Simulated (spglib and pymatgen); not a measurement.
**Tm₅BiPt₂ in I4/mcm**

Space group I4/mcm (No. 140); a = 7.648 Å, b = 7.648 Å, c = 13.620 Å, α = 90.00°, β = 90.00°, γ = 90.00°

```json
[
 {"atom": "Tm", "site": "4c", "symmetry": "4/m..", "x": "0.0000", "y": "0.0000", "z": "0.0000"},
 {"atom": "Tm", "site": "16l", "symmetry": "..m", "x": "0.3450", "y": "0.1550", "z": "0.1360"},
 {"atom": "Bi", "site": "4a", "symmetry": "422", "x": "0.0000", "y": "0.0000", "z": "0.2500"},
 {"atom": "Pt", "site": "8h", "symmetry": "m.2m", "x": "0.1407", "y": "0.3593", "z": "0.0000"}
]
```

Q: Expand the sites to the full conventional cell.

A: 32 atoms, in fractional coordinates:

| atom | x | y | z |
|---|---|---|---|
| Tm | 0.0000 | 0.0000 | 0.0000 |
| Tm | 0.0000 | 0.0000 | 0.5000 |
| Tm | 0.5000 | 0.5000 | 0.0000 |
| Tm | 0.5000 | 0.5000 | 0.5000 |
| Tm | 0.1550 | 0.3450 | 0.3640 |
| Tm | 0.1550 | 0.3450 | 0.6360 |
| Tm | 0.1550 | 0.6550 | 0.1360 |
| Tm | 0.1550 | 0.6550 | 0.8640 |
| Tm | 0.3450 | 0.1550 | 0.1360 |
| Tm | 0.3450 | 0.1550 | 0.8640 |
| Tm | 0.3450 | 0.8450 | 0.3640 |
| Tm | 0.3450 | 0.8450 | 0.6360 |
| Tm | 0.6550 | 0.1550 | 0.3640 |
| Tm | 0.6550 | 0.1550 | 0.6360 |
| Tm | 0.6550 | 0.8450 | 0.1360 |
| Tm | 0.6550 | 0.8450 | 0.8640 |
| Tm | 0.8450 | 0.3450 | 0.1360 |
| Tm | 0.8450 | 0.3450 | 0.8640 |
| Tm | 0.8450 | 0.6550 | 0.3640 |
| Tm | 0.8450 | 0.6550 | 0.6360 |
| Bi | 0.0000 | 0.0000 | 0.2500 |
| Bi | 0.0000 | 0.0000 | 0.7500 |
| Bi | 0.5000 | 0.5000 | 0.2500 |
| Bi | 0.5000 | 0.5000 | 0.7500 |
| Pt | 0.1407 | 0.3593 | 0.0000 |
| Pt | 0.1407 | 0.6407 | 0.5000 |
| Pt | 0.3593 | 0.1407 | 0.5000 |
| Pt | 0.3593 | 0.8593 | 0.0000 |
| Pt | 0.6407 | 0.1407 | 0.0000 |
| Pt | 0.6407 | 0.8593 | 0.5000 |
| Pt | 0.8593 | 0.3593 | 0.5000 |
| Pt | 0.8593 | 0.6407 | 0.0000 |

Structure: Materials Project mp-1207970, relaxed with DFT. Worked out with spglib and pymatgen to 0.01 Å.
